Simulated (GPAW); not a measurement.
**Convergence study of the plane-wave cutoff for GaN (P3m1, 4 atoms in the cell)**

```yaml
crystal:
  lattice:
    - [1.59021, -2.75433, 0.00000]
    - [1.59021, 2.75433, 0.00000]
    - [0.00000, 0.00000, 5.17443]
  atoms:
    - { symbol: Ga, position: [0.66667, 0.33333, 0.50966] }
    - { symbol: Ga, position: [0.33333, 0.66667, 0.00000] }
    - { symbol: N, position: [0.66667, 0.33333, 0.87700] }
    - { symbol: N, position: [0.33333, 0.66667, 0.37700] }
```

Method: PBEsol, GPAW PAW datasets PBEsol (made by gpaw-setup) (plane waves; GPAW).

Base settings: mode = pw; ecut = 950 eV; xc = PBEsol; kpts = 3 3 2; mesh shift (steps) = 0 0 0; occupations.name = fermi-dirac; occupations.width = 0.02 eV; nbands = -4; convergence.bands = -2; symmetry.symmorphic = false.

The second cell is the first with its lattice scaled by 0.98.

The mesh stays at the base's, so the ladder's end is converged at best in this setting alone.

Only quantities that move along the ladder and can be compared are tabulated; the gap is left out on so coarse a mesh.

The count of work is k-points × plane waves × bands × iterations; it is no time. 

The starting cell has typed, rounded lattice constants, without a prior relaxation at this level. Its lattice was rescaled by up to half a per cent. One atom was moved a little off its site on purpose. In the base run, forces exceed 1 eV/Å.

```csv
ecut,free energy less the last step's (meV/atom),energy of the compressed cell less the first (meV/atom),pressure (GPa),largest difference of a force vector from the last step's (eV/Å),count of work / last
330 eV,1995.23,81.51,-45.83,0.024,0.071
380 eV,1220.78,83.66,-32.48,0.037,0.087
430 eV,685.89,92.03,-19.10,0.052,0.13
475 eV,413.81,71.65,-10.48,0.025,0.11
520 eV,244.61,75.60,-3.95,0.011,0.13
570 eV,131.76,77.44,1.30,0.006,0.13
665 eV,38.71,74.70,6.71,0.008,0.19
760 eV,11.00,74.88,8.83,0.004,0.21
855 eV,3.37,74.46,9.59,0.005,0.26
950 eV,1.72,74.37,9.79,0.007,0.30
1045 eV,1.23,74.39,9.82,0.009,0.38
1140 eV,0.92,74.40,9.83,0.008,0.41
1280 eV,0.53,74.39,9.83,0.007,0.50
1425 eV,0.24,74.39,9.84,0.007,0.59
1660 eV,0.04,74.39,9.86,0.006,0.68
1900 eV,0.00,74.39,9.86,0.007,0.76
2280 eV,0.00,74.39,9.85,0.000,1.0
```

Coarsest ecut that holds the energy of the compressed cell less the first within 0.2 meV/atom of the last step, with all finer ones: 855 eV, at 0.26 of the last step's count of work; the step before is off by 0.49 meV/atom.

Coarsest ecut that holds the pressure within 0.2 GPa of the last step, with all finer ones: 950 eV, at 0.30 of the last step's count of work; the step before is off by 0.27 GPa.

Coarsest ecut that holds the free energy within 5 meV/atom of the last step, with all finer ones: 855 eV, at 0.26 of the last step's count of work; the step before is off by 11 meV/atom.

The energy difference between the two cells stays within 1 meV/atom of the last step's from 665 eV on, the total only from 1140 eV on: much of the error is common to both cells and cancels.

At the lowest cutoff the pressure lies 55.7 GPa under the last step's, the usual sign of Pulay stress in an incomplete plane-wave basis.
